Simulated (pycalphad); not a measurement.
CALPHAD calculation (pycalphad, COST 507 light-alloy database (1999)), 1 atm. The data set is of 1999 and partly superseded. Diffusion is slow at the low end, where real alloys seldom reach equilibrium.

### Question
How does the equilibrium phase assembly of Al-1.757Cu-1.112Li (wt.%) change on cooling from 1100 K to 400 K?

### Answer
| T (K) | phases above | phases below |
|---|---|---|
| 928.7 | liquid | fcc + liquid |
| 869.6 | fcc + liquid | fcc |
| 732.4 | fcc | ALCULI_T1 + fcc |
| 643.9 | ALCULI_T1 + fcc | ALCULI_T1 + ALCULI_T2 + fcc |
| 578.6 | ALCULI_T1 + ALCULI_T2 + fcc | ALCULI_T2 + fcc |
| 474.8 | ALCULI_T2 + fcc | ALCULI_T2 + ALLI + fcc |
Changes were sought between steps of 20 K, so a narrower field can be missed.

Database names, with the compositions (at.%) that they take in these runs: ALCULI_T1: Al 50 Cu 25 Li 25; ALCULI_T2: Al 57 Li 32 Cu 11; ALLI: Al 53 Li 47.
